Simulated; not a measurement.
## Debugging a many-body input for HfSi2N4 (monolayer)

What is wrong with this input for HfSi2N4 (monolayer)?

Calculated with an electronic-structure code; G0W0 on PBE, plane waves, PAW; PAW set soft_1.

**1. Starting point**

The cell holds 7 atoms: 1 Hf, 4 N and 2 Si. Cell: a = 3.045 Å, b = 3.045 Å, c = 37.000 Å, α = 90.0°, β = 90.0°, γ = 120.0°. Vacuum lies along c.

Coordinates:

```cif
data_structure
_symmetry_space_group_name_H-M 'P 1'
_symmetry_Int_Tables_number 1
_cell_length_a 3.0454
_cell_length_b 3.0454
_cell_length_c 37.0000
_cell_angle_alpha 90.000
_cell_angle_beta 90.000
_cell_angle_gamma 120.000
_cell_volume 297.18
loop_
_atom_site_label
_atom_site_type_symbol
_atom_site_fract_x
_atom_site_fract_y
_atom_site_fract_z
_atom_site_occupancy
Hf1 Hf 0.00000 0.00000 0.50000 1
N2 N 0.33333 0.66667 0.53312 1
N3 N 0.66667 0.33333 0.46688 1
Si4 Si 0.33333 0.66667 0.58045 1
Si5 Si 0.66667 0.33333 0.41955 1
N6 N 0.66667 0.33333 0.59335 1
N7 N 0.33333 0.66667 0.40665 1
```

The structure was relaxed with PBE. The runs that relaxed it are not among those shown. Spin-orbit coupling is left out unless a step names it. The Coulomb interaction is cut off across the vacuum.

**2. First try**

input.yaml reads:

```yaml
crystal:
  lattice:
    - [3.0453984534, 0.0, 0.0]
    - [-1.5226992267, 2.6373924253, 0.0]
    - [0.0, 0.0, 37.0]
  atoms:
    - { symbol: Hf, position: [0.0, 0.0, 0.5] }
    - { symbol: "N", position: [0.3333333333, 0.6666666667, 0.5331165169] }
    - { symbol: "N", position: [0.6666666667, 0.3333333333, 0.4668834831] }
    - { symbol: Si, position: [0.3333333333, 0.6666666667, 0.5804491787] }
    - { symbol: Si, position: [0.6666666667, 0.3333333333, 0.4195508213] }
    - { symbol: "N", position: [0.6666666667, 0.3333333333, 0.5933548692] }
    - { symbol: "N", position: [0.3333333333, 0.6666666667, 0.4066451308] }
  periodic: [true, true, false]
kpoints:
  mp_grid: { grid: [6, 6, 1] }
hamiltonian:
  xc: pbe
  pseudopotentials: { kind: paw, paw: { folder: soft_1 } }
scf:
  occupations: { method: fixed }
gw:
  n_empty_bands: 2
  ecut_chi: 80
  qp_bands: [v2, c2]
  qp_kpoints: band_edges
  screening: { model: contour_deformation }
```

On the command line:

```sh
$ dft run input.yaml --threads 4 --pin off --max-ram 17510MiB --backend cpu --events-out ev --progress --plain --runs-dir out
```

Numbers of over 12 decimals in the logs are rounded to 6 here.

Output:

```text
Engine: dft, aarch64-unknown-linux-gnu
Pseudopotentials: kind: paw
Pseudopotential: Hf, paw, valence charge 26, recommended cutoff 420 eV (normal), soft_1/Hf.paw
Pseudopotential: N, paw, valence charge 5, recommended cutoff 420 eV (normal), soft_1/N.paw
Pseudopotential: Si, paw, valence charge 4, recommended cutoff 420 eV (normal), soft_1/Si.paw
Functional definition: PBE
  parameter kappa = 0.804
  parameter beta = 0.066725
  exchange = pbe_x(kappa = kappa, mu = beta*pi^2/3)
  correlation = pbe_c(beta = beta)
Crystal: 7 atoms, lattice volume = 297.181 Å³
Basis set: ecut = 420 eV, 5775 PW (Γ)
Bands: 34, of which v1, the nominal top of the filled ones, is band 27 counted from 1 (26 counted from 0)
Symmetry: 12 space group operations
Space group: P-3m1 (ITA 164), of the structure as read, at distance tolerance 6.7e-5 Å
k-points: 7 of 36
Non-local potential: Hf, projectors of the file, l = 0: 3, l = 1: 2, l = 2: 2, l = 3: 3
Non-local potential: N, projectors of the file, l = 0: 2, l = 1: 2, l = 2: 1
Non-local potential: Si, projectors of the file, l = 0: 2, l = 1: 2, l = 2: 1
PAW form: soft (Blöchl's): semilocal exchange-correlation on the pseudo side does not see the compensation charge
PAW one-centre angular grid: Hf, 590 points (default); XC on 64 Gauss nodes
PAW one-centre angular grid: N, 110 points (default); XC on 64 Gauss nodes
PAW one-centre angular grid: Si, 110 points (default); XC on 64 Gauss nodes
Initial density: superposition of atomic densities (neutral atoms: chi_scale 0, normalization atom)
Initial wavefunctions: pseudopotential atomic-orbital guess
Functional: x = pbe(κ = 0.804, μ = 0.219515), c = pbe(β = 0.066725)
SCF iter   1: F=—  HF=-18545.572701 eV  |F-HF|=—  |Δ(HF+E_count)|=         —  Δρ=9.21e-2  dr2=2.89e1  ethr=3.10e-3  ⟨swp⟩=7.4  Hψ=1466  notcnv=0  defer=33
preconditioner: auto → Resta (q_TF=auto, 2.053 Å⁻¹)  ε∞=1.9  [insulator: Δε(μ)=3.165 eV  Ē_g=16.169 eV  n_scr=24 (ndim 8)  ℏωp=15.5 eV  f_vac=0.716  ε∞_Penn≈1.9  vacuum switching on, ρ_ref=1.9e-2 e/Å³]
SCF iter   2: F=—  HF=-18537.878431 eV  |F-HF|=—  |Δ(HF+E_count)|=    7.69e0  Δρ=3.85e-2  dr2=3.58e0  ethr=3.10e-3  ⟨swp⟩=5.9  Hψ=986  notcnv=0  defer=31
SCF iter   3: F=—  HF=-18537.240361 eV  |F-HF|=—  |Δ(HF+E_count)|=   6.38e-1  Δρ=1.48e-2  dr2=5.24e-1  ethr=3.10e-3  ⟨swp⟩=3.1  Hψ=524  notcnv=0  defer=33
SCF iter   4: F=—  HF=-18537.179879 eV  |F-HF|=—  |Δ(HF+E_count)|=   6.05e-2  Δρ=7.15e-3  dr2=1.09e-1  ethr=9.71e-4  ⟨swp⟩=4.1  Hψ=621  notcnv=0  defer=34
SCF iter   5: F=—  HF=-18537.174756 eV  |F-HF|=—  |Δ(HF+E_count)|=   5.12e-3  Δρ=1.47e-3  dr2=7.43e-3  ethr=2.02e-4  ⟨swp⟩=3.9  Hψ=497  notcnv=0  defer=35
SCF iter   6: F=—  HF=-18537.173563 eV  |F-HF|=—  |Δ(HF+E_count)|=   1.19e-3  Δρ=5.44e-4  dr2=6.69e-4  ethr=1.38e-5  ⟨swp⟩=3.6  Hψ=619  notcnv=0  defer=35
SCF iter   7: F=—  HF=-18537.173726 eV  |F-HF|=—  |Δ(HF+E_count)|=   1.63e-4  Δρ=1.92e-4  dr2=3.27e-4  ethr=1.24e-6  ⟨swp⟩=3.3  Hψ=570  notcnv=0  defer=35
SCF iter   8: F=—  HF=-18537.173675 eV  |F-HF|=—  |Δ(HF+E_count)|=   5.16e-5  Δρ=1.03e-4  dr2=5.74e-5  ethr=6.06e-7  ⟨swp⟩=3.0  Hψ=379  notcnv=0  defer=35
SCF iter   9: F=—  HF=-18537.173666 eV  |F-HF|=—  |Δ(HF+E_count)|=   8.34e-6  Δρ=2.68e-5  dr2=4.64e-6  ethr=1.06e-7  ⟨swp⟩=3.4  Hψ=540  notcnv=0  defer=34
SCF iter  10: F=-18537.173666 eV  HF=-18537.173666 eV  |F-HF|=5.64e-9  |Δ(HF+E_count)|=   1.88e-7  Δρ=3.86e-6  dr2=3.40e-8  ethr=1.85e-10  ⟨swp⟩=22.0  Hψ=2293  notcnv=0
SCF 1 converged in 10 iterations: F = -18537.173666 eV  dr2 = 3.40e-8
[...]
NSCF: frozen V_eff on 7 k-points
G₀W₀ screening: q 1/7
[... further progress lines ...]
SCF converged after 10 iterations
Free energy (F): -18537.173666 eV
Harris-Foulkes:  -18537.173666 eV  (|F-HF|=5.64e-9)
Internal energy: -18537.173666 eV  (E = F + TS)
E sigma→0 (E₀):  -18537.173666 eV
Fermi energy:    -6.263593 eV
--- Per-component energies (eV) ---
  E_band       = -989.774435
  E_kinetic    = 1018.455304
  E_local      = -237439.994909  (includes V_loc(G=0)·N_el)
  E_nonlocal   = 243.558996
  E_hartree    = 117999.064511
  E_xc         = -620.781608
  E_vxc        = -656.591874  (∫ρ·V_xc dr)
  E_paw        = -9237.605926  (= ΣΔE_a)
  E_vpaw       = -153.311501  (= ΣTr[D̂ρ^β])
  E_aug_tail   = 0.003537  (compensation charges beyond the density's cutoff)
  E_ewald      = 109500.126430
  E_smearing   = -0.000000  (= −TS)
  E_closure    = -0.000000  (closes the sum)
  Σ components = -18537.173666   (vs F -18537.173666, Δ=0.00e0)
--- Band table (eV; the first three rows and the last of 7) ---
  k-point 0: bands = [... 23 lower, -8.6130, -7.5816, -6.2636, -6.2636, -3.4077, -2.4728, -2.3263, -2.3263, ... 3 higher]
  k-point 1: bands = [... 23 lower, -8.5243, -7.4904, -7.3865, -6.6942, -3.4447, -2.2342, -1.5845, -1.5615, ... 3 higher]
  k-point 2: bands = [... 23 lower, -8.5951, -7.7542, -7.2226, -6.9336, -4.6693, -2.2774, -1.7166, -0.6932, ... 3 higher]
  k-point 6: bands = [... 23 lower, -9.5871, -7.7754, -7.2962, -7.2962, -1.5284, -1.5284, -1.5210, 0.2970, ... 3 higher]
  ° read free of the cell's end (the report's vacuum.weakly_bound_levels)
--- G₀W₀: contour deformation, 6 samples at zero and on the imaginary axis and 2 off it, 36 q-points, 2 empty bands' worth ---
  eigenvalues of the whole cell's RPA ε∞ on this k-mesh (on a slab, of 1 + 4πα/V) = 1.1493, 2.1529, 2.1529; static W/v taken at q = 0 is 0.614916
  gw.qp_kpoints: band_edges: 7 of 7 stored k-points solved, in 2 passes; an edge of the gap read off the rows below is read off those points alone
  `?` marks the rows in doubt; gw_qp.tsv's column doubts and the gw_qp event give each row's grounds
    ik  band        ε_KS         Σx   Σc(E_QP)       V_xc       Z   E_QP_lin       E_QP  E_QP is
     0    26     -6.2636   -22.2780     3.1407   -18.9194  0.7026    -6.4844    -6.4815  root
     0    27     -6.2636   -22.2780     3.1407   -18.9194  0.7026    -6.4844    -6.4815  root
     0    28     -3.4077   -11.1447    -1.8241   -16.4057  0.7751    -0.2620     0.0292  root ?
     0    29     -2.4728   -10.7427    -0.6490   -15.7864  0.8153     1.1602     1.9219  root ?
     1    26     -7.3865   -21.0826     3.1693   -17.3929  0.6884    -7.9289    -7.9069  root
     1    27     -6.6942   -21.9554     3.1767   -18.5508  0.6944    -6.9254    -6.9221  root
     1    28     -3.4447   -11.1418    -1.8470   -16.3190  0.7547    -0.4683    -0.1146  root ?
     1    29     -2.2342   -11.5277    -1.8488   -17.0166  0.7581     1.0435     1.4059  root ?
     2    26     -7.2226   -21.0112     3.1566   -17.1043  0.6955    -8.0247    -7.9729  root
     2    27     -6.9336   -22.0734     3.2705   -18.4920  0.6885    -7.2511    -7.2445  root
     2    28     -4.6693   -10.7834    -1.5156   -15.2987  0.7575    -2.1409    -1.6695  root ?
     2    29     -2.2774    -8.0250    -0.9168   -13.0948  0.8455     1.3974     1.8756  root ?
     3    26     -6.8632   -21.2469     3.0912   -17.3672  0.7050    -7.7053    -7.6517  root
     3    27     -6.8306   -22.2044     3.2610   -18.6045  0.6911    -7.1771    -7.1693  root
     3    28     -5.1642   -10.8311    -2.2035   -15.0024  0.7584    -2.8216    -3.1963  root ?
     3    29     -2.8658    -7.6559    -1.0615   -12.5411  0.8420     0.5841     0.9579  root ?
     4    26     -7.4494   -20.8899     3.2278   -16.9306  0.6865    -8.2336    -8.1809  root
     4    27     -7.3782   -21.8071     3.3174   -18.1307  0.6813    -7.7469    -7.7371  root
     4    28     -2.9845   -11.4951    -2.0337   -16.9070  0.7280    -0.0769     0.3937  root ?
     4    29     -2.8335   -12.0040    -1.5747   -16.8603  0.7360    -0.0735     0.4480  root ?
     5    26     -7.5148   -20.5946     3.2029   -16.5722  0.6828    -8.4106    -8.3344  root
     5    27     -7.0800   -21.4145     3.2371   -17.3975  0.6962    -7.9153    -7.8599  root
     5    28     -3.6450   -11.9813    -1.5541   -16.6106  0.7389    -1.0945    -0.5697  root ?
     5    29     -1.5954    -9.4026    -1.2804   -14.7164  0.7560     1.6234     2.4380  root ?
     6    26     -7.2962   -21.1178     3.2807   -16.9296  0.6898    -8.2974    -8.2037  root
     6    27     -7.2962   -21.1178     3.2807   -16.9296  0.6898    -8.2974    -8.2037  root
     6    28     -1.5284   -12.0819    -1.8147   -17.7347  0.7026     1.4196     2.3097  root ?
     6    29     -1.5284   -12.0819    -1.8147   -17.7347  0.7026     1.4196     2.3097  root ?
```

Run time: 17 s. Hardware: 4 threads of Arm Neoverse V2, shared host; peak memory 0.7 GiB; 60 s of CPU time.

The column dr2 measures how far the density is from self-consistency, as an energy; F and HF (Harris–Foulkes) agree once it is small.

**Diagnosis.**

The run ended normally, though the input holds a fault or crude settings.

The fault: two empty bands. The screening and the self-energy are sums over empty states, and two bands hold almost none of them; where the cut also splits a degenerate level, the program refuses for that.

It printed a gap of 3.29 eV, which is an artefact of the settings.

**3. A better input**

Now the one-shot GW correction: screening in the RPA, then the self-energy of the levels asked for. This step takes PAW set soft_1 files.

input.yaml, as its differences from that of step 2:

```diff
@@ -22,4 +22,4 @@
 gw:
-  n_empty_bands: 2
-  ecut_chi: 80
+  n_empty_bands: 58
+  ecut_chi: 19.5
   qp_bands: [v2, c2]
```

Output:

```text
[...]
Crystal: 7 atoms, lattice volume = 297.181 Å³
Basis set: ecut = 420 eV, 5775 PW (Γ)
Bands: 34, of which v1, the nominal top of the filled ones, is band 27 counted from 1 (26 counted from 0)
[... 1 set-up line left out ...]
[...]
k-points: 7 of 36
[...]
SCF iter   1: F=—  HF=-18545.572701 eV  |F-HF|=—  |Δ(HF+E_count)|=         —  Δρ=9.21e-2  dr2=2.89e1  ethr=3.10e-3  ⟨swp⟩=7.4  Hψ=1466  notcnv=0  defer=33
[...]
SCF iter  10: F=-18537.173666 eV  HF=-18537.173666 eV  |F-HF|=5.64e-9  |Δ(HF+E_count)|=   1.88e-7  Δρ=3.86e-6  dr2=3.40e-8  ethr=1.85e-10  ⟨swp⟩=22.0  Hψ=2293  notcnv=0
SCF 1 converged in 10 iterations: F = -18537.173666 eV  dr2 = 3.40e-8
[...]
NSCF: frozen V_eff on 7 k-points
G₀W₀ screening: q 1/7
[... further progress lines ...]
SCF converged after 10 iterations
Free energy (F): -18537.173666 eV
[...]
Internal energy: -18537.173666 eV  (E = F + TS)
[...]
2    27     -6.9336   -22.0734     3.5394   -18.4920  0.7689    -6.9758    -6.9757  root
     2    28     -4.6693   -10.7834    -3.2766   -15.2987  0.7903    -3.3481    -3.4305  root
     2    29     -2.2774    -8.0250    -3.7212   -13.0948  0.7846    -0.8211    -0.9288  root ?
     3    26     -6.8632   -21.2469     3.5825   -17.3672  0.7648    -7.1634    -7.1604  root
[...]
4    26     -7.4494   -20.8899     3.6272   -16.9306  0.7579    -7.7855    -7.7815  root
     4    27     -7.3782   -21.8071     3.5768   -18.1307  0.7642    -7.4781    -7.4778  root
     4    28     -2.9845   -11.4951    -4.0004   -16.9070  0.7734    -1.4318    -1.5731  root ?
     4    29     -2.8335   -12.0040    -3.4922   -16.8603  0.7774    -1.3484    -1.4695  root ?
     6    26     -7.2962   -21.1178     3.7675   -16.9296  0.7547    -7.7239    -7.7169  root
     6    27     -7.2962   -21.1178     3.7675   -16.9296  0.7547    -7.7239    -7.7169  root
     6    28     -1.5284   -12.0819    -4.1681   -17.7347  0.7646     0.1122    -0.0438  root ?
     6    29     -1.5284   -12.0819    -4.1681   -17.7347  0.7646     0.1122    -0.0438  root ?
[key lines of the parts left out:]
Fermi energy:    -6.263593 eV
```

Wall time 13 s (4 threads); peak memory 0.7 GiB; 50 s of CPU time.

This step gave:

```yaml
bands_summed: 85
plane_waves_in_the_screening_matrix: 27
q_points_in_the_mesh: 36
g0w0_gap_on_the_mesh: 2.259 eV
k_of_the_valence_top: 0, 0, 0
k_of_the_conduction_bottom: 0, -0.5, 0
starting_gap_on_the_mesh: 1.099 eV
z_at_the_valence_top: 0.7747
z_at_the_conduction_bottom: 0.7918
least_direct_g0w0_gap_on_the_computed_points: 2.881 eV
```

The gap on the mesh goes from 1.10 eV to 2.26 eV, a correction of +1.16 eV. Between the two edge states, bare exchange in place of the xc potential would open the gap by 7.53 eV, and correlation takes back 6.37 eV.

**4. What came out**

| Item | Value |
| --- | --- |
| first try | converged after 17 s |
| better run | G0W0 gap on the mesh 2.26 eV (6×6×1 mesh, 58 empty bands, screening to 19.5 eV, PAW set soft_1 files) |

In words: The second run differs in: empty bands and screening cutoff (eV). Bands and cutoff are finite, so the gap is not at the basis limit. The miss can reach some tenths of an eV and take either sign; the mesh is an error of its own. Mesh or cutoff lie under what a gap needs, so these runs test behaviour and cost; their gaps are not to be quoted. The mesh in the plane is coarse for a sheet; gap and any exciton binding can still move on denser ones. The many-body steps are scalar-relativistic: spin-orbit coupling is not in them.

[Paths, hosts, dates, memory and timing lines, banners, echoed tables and standing remarks are left out of the program output.]

[Logs are printed without paths, hosts, clocks, repeated set-up lines and the standing remarks that a program may print on its own settings, such as how far it seeks lower states.]

[Runs of the session that timed out or met a known fault of the program may be left out.]

[Cells called generated may have been cut or substituted from an entry of the Crystallography Open Database or the Materials Project.]

[Hosts, paths, dates, database ids (printed as entryN), source tags and the programs' standing remarks are cut or masked in the printed files.]
